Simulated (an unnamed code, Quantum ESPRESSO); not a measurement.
# Band edges of Nb2NOF MXene, 1 layer under strain, part 2 of 2

Aim: band edges, gap and stiffness of Nb2NOF MXene, 1 layer under biaxial strain.

Quantum ESPRESSO 7.5; plane-wave DFT, PBE, GBRV ultrasoft pseudopotentials; geometry by the unnamed code with PAW datasets.

So far: The starting structure; Geometry from the unnamed code.

## 3. Running the series

Under ESM bc1 levels count from the vacuum, or from the mean of the two vacuum levels where the sheet has a dipole, so band edges at unlike strains can be compared.

Level of this step: plane-wave DFT, PBE, GBRV ultrasoft pseudopotentials (Quantum ESPRESSO 7.5).

run.py reads:

```python
import json
import numpy as np
from ase import Atoms
from ase.calculators.espresso import Espresso, EspressoProfile

profile = EspressoProfile(command='mpirun -n 4 pw.x -nk 4', pseudo_dir='../pseudo')
pseudopotentials = {'F': 'f_pbe_v1.4.uspp.F.UPF', 'N': 'n_pbe_v1.2.uspp.F.UPF', 'Nb': 'nb_pbe_v1.uspp.F.UPF', 'O': 'o_pbe_v1.2.uspp.F.UPF'}
system = {'ecutwfc': 40, 'ecutrho': 200, 'occupations': 'smearing', 'smearing': 'fd', 'degauss': 0.002}


def calculator(name, kpts, **extra):
    data = dict(control=dict(tprnfor=True, verbosity='high', disk_io='none'),
                system=system | extra,
                electrons=dict(conv_thr=1e-09, mixing_beta=0.4, mixing_mode='plain',
                               electron_maxstep=100))
    return Espresso(profile=profile, directory=name, pseudopotentials=pseudopotentials, kpts=kpts, input_data=data)


def centre(atoms):
    z = atoms.positions[:, 2]
    atoms.positions[:, 2] -= (z.max() + z.min()) / 2  # ESM wants the slab about z = 0
    return atoms

sheet = Atoms(
    ['F', 'Nb', 'N', 'Nb', 'O'],
    scaled_positions=[
        [0.3333333333, 0.6666666667, 0.3726937618],
        [0.6666666667, 0.3333333333, 0.4440291045],
        [0.0000000000, 0.0000000000, 0.4977141251],
        [0.3333333333, 0.6666666667, 0.5597319805],
        [0.6666666667, 0.3333333333, 0.6127382675]],
    cell=[
        [3.163519719943, 0.000000000000, 0.000000000000],
        [-1.581759859972, 2.739688442844, 0.000000000000],
        [0.000000000000, 0.000000000000, 19.626870343300]],
    pbc=True)

rows = []
for strain in [-0.03, -0.015, 0.0, 0.015, 0.03]:
    atoms = sheet.copy()
    atoms.set_cell(sheet.cell.array * [[1 + strain], [1 + strain], [1]], scale_atoms=True)
    atoms = centre(atoms)
    atoms.calc = calculator(f's{strain:+.3f}', (12, 12, 1), assume_isolated='esm', esm_bc='bc1', nbnd=26)
    energy = atoms.get_potential_energy()
    levels = np.array([atoms.calc.get_eigenvalues(kpt=i) for i in range(len(atoms.calc.get_ibz_k_points()))])
    top, bottom = levels[:, 21].max(), levels[:, 22].min()
    direct = (levels[:, 22] - levels[:, 21]).min()
    rows.append([strain, energy, top, bottom, direct])
    print(f'strain {strain:+.3f}: E = {energy:.5f} eV, valence top {top:.3f}, conduction bottom {bottom:.3f}, '
          f'gap {bottom - top:.3f}, least direct gap {direct:.3f} eV')

x, energy, top, bottom, direct = np.array(rows).T
area = np.linalg.norm(np.cross(*sheet.cell[:2]))
stiffness = np.polyfit(x, energy, 2)[0] / area * 16.0218  # C11 + C12, heights clamped
print(f'valence and conduction edges move by {np.polyfit(x, top, 1)[0]:.2f} and {np.polyfit(x, bottom, 1)[0]:.2f} eV per unit biaxial strain')
print(f'C11 + C12 with clamped heights: {stiffness:.1f} N/m')
json.dump(dict(rows=rows, stiffness=stiffness), open('result.json', 'w'))
```

On the command line:

```
> OMP_NUM_THREADS=1 python run.py
```

The program printed:

```text
strain -0.030: E = -4588.86222 eV, valence top -3.864, conduction bottom -5.419, gap -1.556, least direct gap 0.047 eV
strain -0.015: E = -4589.01912 eV, valence top -3.888, conduction bottom -5.418, gap -1.530, least direct gap 0.030 eV
strain +0.000: E = -4589.06832 eV, valence top -3.988, conduction bottom -5.422, gap -1.434, least direct gap 0.102 eV
strain +0.015: E = -4589.02222 eV, valence top -4.145, conduction bottom -5.431, gap -1.285, least direct gap 0.063 eV
strain +0.030: E = -4588.89206 eV, valence top -4.314, conduction bottom -5.444, gap -1.130, least direct gap 0.031 eV
valence and conduction edges move by -7.72 and -0.41 eV per unit biaxial strain
C11 + C12 with clamped heights: 392.9 N/m
```

The input that ASE wrote for the first run, and its log:

```
&CONTROL
   verbosity        = 'high'
   tprnfor          = .true.
   disk_io          = 'none'
   pseudo_dir       = '../pseudo'
/
&SYSTEM
   nbnd             = 26
   ecutwfc          = 40
   ecutrho          = 200
   occupations      = 'smearing'
   degauss          = 0.002
   smearing         = 'fd'
   assume_isolated  = 'esm'
   esm_bc           = 'bc1'
   ntyp             = 4
   nat              = 5
   ibrav            = 0
/
&ELECTRONS
   electron_maxstep = 100
   conv_thr         = 1e-09
   mixing_mode      = 'plain'
   mixing_beta      = 0.4
/
&IONS
/
&CELL
/
&FCP
/
&RISM
/
ATOMIC_SPECIES
F 18.998403163 f_pbe_v1.4.uspp.F.UPF
Nb 92.90637 nb_pbe_v1.uspp.F.UPF
N 14.007 n_pbe_v1.2.uspp.F.UPF
O 15.999 o_pbe_v1.2.uspp.F.UPF

K_POINTS automatic
12 12 1  0 0 0

CELL_PARAMETERS angstrom
3.06861412834471 0.00000000000000 0.00000000000000
-1.53430706417284 2.65749778955868 0.00000000000000
0.00000000000000 0.00000000000000 19.62687034330000

ATOMIC_POSITIONS angstrom
F -0.0000000002 1.7716651931 -2.3556611950  
Nb 1.5343070643 0.8858325964 -0.9555716729  
N 0.0000000000 0.0000000000 0.0980972658  
Nb -0.0000000002 1.7716651931 1.3153136727  
O 1.5343070643 0.8858325964 2.3556611950
```

```text
Program PWSCF v.7.5 starts
[citation notice left out]

     Parallel version (MPI & OpenMP), running on       4 processor cores
     Number of MPI processes:                 4
     Threads/MPI process:                     1

     MPI processes distributed on     1 nodes
[... 1 line left out ...]

Warning: card &CELL ignored
Warning: card &FCP ignored
Warning: card &RISM ignored

     Current dimensions of program PWSCF are:
     Max number of different atomic species (ntypx) = 10
     Max number of k-points (npk) =  40000
     Max angular momentum in pseudopotentials (lmaxx) =  4
     Message from routine setup:
     using ibrav=0 with symmetry is DISCOURAGED, use correct ibrav instead

     K-points division:     npool     =       4
     Subspace diagonalization in iterative solution of the eigenvalue problem:
     a serial algorithm will be used

     G-vector sticks info
     --------------------
     sticks:   dense  smooth     PW     G-vecs:    dense   smooth      PW
     Sum         463     367    121                51485    36887    6467

     Using Slab Decomposition

     bravais-lattice index     =            0
     lattice parameter (alat)  =       5.7988  a.u.
     unit-cell volume          =    1080.0972 (a.u.)^3
     number of atoms/cell      =            5
     number of atomic types    =            4
     number of electrons       =        44.00
     number of Kohn-Sham states=           26
     kinetic-energy cutoff     =      40.0000  Ry
     charge density cutoff     =     200.0000  Ry
     scf convergence threshold =      1.0E-09
     mixing beta               =       0.4000
     number of iterations used =            8  plain     mixing
     Exchange-correlation= SLA  PW   PBE  PBE
                           (   1   4   3   4   0   0   0)

     Effective Screening Medium Method
     =================================
     Boundary Conditions: Vacuum-Slab-Vacuum
     total charge in unit cell        =   0.0000
     grid points for fit at edges     =        4

[... 10 lines left out ...]
     PseudoPot. # 1 for F  read from file:
     ../pseudo/f_pbe_v1.4.uspp.F.UPF
     Pseudo is Ultrasoft, Zval =  7.0
     Generated by new atomic code, or converted to UPF format
     Using radial grid of  799 points,  4 beta functions with:
                l(1) =   0
                l(2) =   0
                l(3) =   1
                l(4) =   1
     Q(r) pseudized with  8 coefficients,  rinner =    0.950   0.950   0.950

     PseudoPot. # 2 for Nb read from file:
     ../pseudo/nb_pbe_v1.uspp.F.UPF
     Pseudo is Ultrasoft + core correction, Zval = 13.0
     Generated by new atomic code, or converted to UPF format
     Using radial grid of  887 points,  6 beta functions with:
                l(1) =   0
                l(2) =   0
                l(3) =   1
                l(4) =   1
                l(5) =   2
                l(6) =   2
[... 774 lines left out ...]

     negative rho (up, down):  3.774E-03 0.000E+00

     Forces acting on atoms (cartesian axes, Ry/au):

     atom    1 type  1   force =     0.00000000   -0.00000000   -0.01943631
     atom    2 type  2   force =     0.00000000   -0.00000000   -0.01805031
     atom    3 type  3   force =     0.00000000    0.00000000    0.00783845
     atom    4 type  2   force =     0.00000000   -0.00000000   -0.00438517
     atom    5 type  4   force =     0.00000000   -0.00000000    0.03400660
     The non-local contrib.  to forces
     atom    1 type  1   force =     0.00000000    0.00000000    1.09187574
     atom    2 type  2   force =     0.00000000    0.00000000    0.09653071
     atom    3 type  3   force =     0.00000000    0.00000000   -0.07600889
     atom    4 type  2   force =    -0.00000000   -0.00000000   -0.05800064
     atom    5 type  4   force =     0.00000000   -0.00000000   -0.97860712
     The ionic contribution  to forces
     atom    1 type  1   force =     0.00000000   -0.00000000 -107.94837307
     atom    2 type  2   force =    -0.00000000    0.00000000  -92.75606940
     atom    3 type  3   force =    -0.00000000   -0.00000000    0.67809802
     atom    4 type  2   force =     0.00000000   -0.00000000  108.42518819
     atom    5 type  4   force =    -0.00000000    0.00000000   91.60115626
     The local contribution  to forces
     atom    1 type  1   force =     0.00000003   -0.00000001  106.83707098
     atom    2 type  2   force =    -0.00000001    0.00000001   92.65543320
     atom    3 type  3   force =     0.00000000    0.00000000   -0.59477691
     atom    4 type  2   force =     0.00000002   -0.00000001 -108.37404569
     atom    5 type  4   force =    -0.00000001    0.00000001  -90.59300539
     The core correction contribution to forces
     atom    1 type  1   force =     0.00000000    0.00000000    0.00000000
     atom    2 type  2   force =     0.00000000   -0.00000000   -0.01385709
     atom    3 type  3   force =    -0.00000000    0.00000000    0.00055506
     atom    4 type  2   force =    -0.00000000    0.00000000    0.00244820
     atom    5 type  4   force =    -0.00000000    0.00000000    0.00445069
     The Hubbard contrib.    to forces
     atom    1 type  1   force =     0.00000000    0.00000000    0.00000000
     atom    2 type  2   force =     0.00000000    0.00000000    0.00000000
     atom    3 type  3   force =     0.00000000    0.00000000    0.00000000
     atom    4 type  2   force =     0.00000000    0.00000000    0.00000000
     atom    5 type  4   force =     0.00000000    0.00000000    0.00000000
     The SCF correction term to forces
     atom    1 type  1   force =     0.00000000    0.00000000   -0.00000996
     atom    2 type  2   force =    -0.00000000   -0.00000000   -0.00008774
     atom    3 type  3   force =    -0.00000000   -0.00000000   -0.00002883
     atom    4 type  2   force =     0.00000000    0.00000000    0.00002478
     atom    5 type  4   force =    -0.00000000   -0.00000000    0.00001215

     Total force =     0.044053     Total SCF correction =     0.000097
     Message from routine punch:
     Nothing written, as per user request (disk_io='none')

[... 1 line left out ...]

[... 1 line left out ...]

[... 1 line left out ...]

[... 3 lines left out ...]

[... 1 line left out ...]

[... 2 lines left out ...]

[... 1 line left out ...]

[... 1 line left out ...]

=------------------------------------------------------------------------------=
   JOB DONE.
=------------------------------------------------------------------------------=
```

This step gave:

| Quantity | Value |
| --- | --- |
| biaxial stiffness | 392.9 N/m |

The band edge from the vacuum level by biaxial strain:

```
biaxial strain (%)  valence top (eV)  conduction bottom (eV)
             -3.00             -3.86                   -5.42
             -1.50             -3.89                   -5.42
              0.00             -3.99                   -5.42
              1.50             -4.15                   -5.43
              3.00             -4.31                   -5.44
```

Gap against biaxial strain:

```
biaxial strain (%)  on the mesh (eV)  least direct (eV)
             -3.00             -1.56             0.0472
             -1.50             -1.53             0.0303
              0.00             -1.43              0.102
              1.50             -1.29              0.063
              3.00             -1.13             0.0306
```

The energy over the lowest by biaxial strain:

```
biaxial strain (%)  energy over the lowest (meV)
             -3.00                           206
             -1.50                          49.2
              0.00                             0
              1.50                          46.1
              3.00                           176
```

## 4. Running the series: PBE, PseudoDojo norm-conserving

Level of this step: plane-wave DFT, PBE, PseudoDojo norm-conserving pseudopotentials (Quantum ESPRESSO 7.5).

run.py is the input of step 3 with these lines changed:

```diff
@@ -6,4 +6,4 @@
 profile = EspressoProfile(command='mpirun -n 4 pw.x -nk 4', pseudo_dir='../pseudo')
-pseudopotentials = {'F': 'f_pbe_v1.4.uspp.F.UPF', 'N': 'n_pbe_v1.2.uspp.F.UPF', 'Nb': 'nb_pbe_v1.uspp.F.UPF', 'O': 'o_pbe_v1.2.uspp.F.UPF'}
-system = {'ecutwfc': 40, 'ecutrho': 200, 'occupations': 'smearing', 'smearing': 'fd', 'degauss': 0.002}
+pseudopotentials = {'F': 'F.dojo-sr-pbe-0.4.1-standard.upf', 'N': 'N.dojo-sr-pbe-0.4.1-standard.upf', 'Nb': 'Nb.dojo-sr-pbe-0.4.1-standard.upf', 'O': 'O.dojo-sr-pbe-0.4.1-standard.upf'}
+system = {'ecutwfc': 74, 'ecutrho': 296, 'occupations': 'smearing', 'smearing': 'fd', 'degauss': 0.002}
```

On the command line:

```
> OMP_NUM_THREADS=1 python run.py
```

The program printed:

```text
strain -0.030: E = -4797.34029 eV, valence top -3.865, conduction bottom -5.414, gap -1.548, least direct gap 0.050 eV
strain -0.015: E = -4797.49982 eV, valence top -3.889, conduction bottom -5.413, gap -1.524, least direct gap 0.027 eV
strain +0.000: E = -4797.55169 eV, valence top -3.991, conduction bottom -5.418, gap -1.427, least direct gap 0.099 eV
strain +0.015: E = -4797.50809 eV, valence top -4.149, conduction bottom -5.427, gap -1.278, least direct gap 0.066 eV
strain +0.030: E = -4797.37987 eV, valence top -4.318, conduction bottom -5.441, gap -1.122, least direct gap 0.034 eV
valence and conduction edges move by -7.77 and -0.45 eV per unit biaxial strain
C11 + C12 with clamped heights: 393.8 N/m
```

Read from the output:

```
biaxial stiffness : 393.8 N/m
```

Table of band edge from the vacuum level by biaxial strain:

```
biaxial strain (%)  valence top (eV)  conduction bottom (eV)
             -3.00             -3.87                   -5.41
             -1.50             -3.89                   -5.41
              0.00             -3.99                   -5.42
              1.50             -4.15                   -5.43
              3.00             -4.32                   -5.44
```

The gap by biaxial strain:

```csv
biaxial strain (%),on the mesh (eV),least direct (eV)
-3.00,-1.55,0.0501
-1.50,-1.52,0.0274
0.00,-1.43,0.0992
1.50,-1.28,0.066
3.00,-1.12,0.0338
```

Energy over the lowest against biaxial strain:

| biaxial strain (%) | energy over the lowest (meV) |
| --- | --- |
| -3.00 | 211 |
| -1.50 | 51.9 |
| 0.00 | 0 |
| 1.50 | 43.6 |
| 3.00 | 172 |

## 5. A check by hand

Under equal strain ε in the plane, E = A (C11 + C12) ε². From the points at ±1.5 %: d²E/dε² = (49.20 + 46.11 − 2 × 0.00) meV / 0.015² = 424 eV, and 424/(2 × 8.667 Å²) × 16.02 = 391 N/m.

## 6. What came out

| Item | Value |
| --- | --- |
| C11 + C12, heights clamped, PBE, GBRV ultrasoft | 393 N/m |
| C11 + C12, heights clamped, PBE, PseudoDojo norm-conserving | 394 N/m |

The sheet's biaxial stiffness comes to 393 N/m (PBE, GBRV ultrasoft). The bands overlap at every strain: the sheet is a metal, and edges by band count are no gaps. Heights are clamped under strain, which makes a sheet with several atomic planes too stiff. Semilocal gaps are too small. The sheet carries a dipole, so the two faces have unlike vacuum levels and the zero lies between them. Spin-orbit coupling is left out; depending on the atoms that carry the levels of interest, it can split and shift them by tens to hundreds of meV.

[Logs are printed without paths, hosts, clocks, repeated set-up lines and the standing remarks that a program may print on its own settings, such as how far it seeks lower states.]

[Hosts, paths, dates, database ids (printed as entryN), source tags and the programs' standing remarks are cut or masked in the printed files.]

[Maps of the electrostatic potential energy from the unnamed code leave out the sawtooth potential of an applied field or a dipole correction, so their vacuum need not be flat; planar profiles and work functions include it.]
